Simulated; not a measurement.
Species: C8H7Al, SMILES `[CH]1=Cc2cccc[c]2[AlH]1` (charge 0, multiplicity 1).

Task: Give a relaxed geometry from PBE0-D3(BJ)/def2-SVP.

Result: the end point of this relaxation (outside a Z-matrix the atoms follow the SMILES, hydrogens last).
Cartesian coordinates (Å) in one orientation:
```xyz
16

C     -2.648    -0.693    -0.096
C     -1.457    -1.306    -0.294
C     -0.178    -0.562    -0.141
C      1.062    -1.169    -0.339
C      2.235    -0.424    -0.182
C      2.170     0.920     0.170
C      0.923     1.530     0.369
C     -0.258     0.809     0.219
Al    -2.184     1.139     0.367
H     -3.569    -1.270    -0.217
H     -1.375    -2.366    -0.573
H      1.116    -2.226    -0.616
H      3.206    -0.902    -0.338
H      3.090     1.498     0.292
H      0.892     2.588     0.646
H     -3.025     2.433     0.732
```
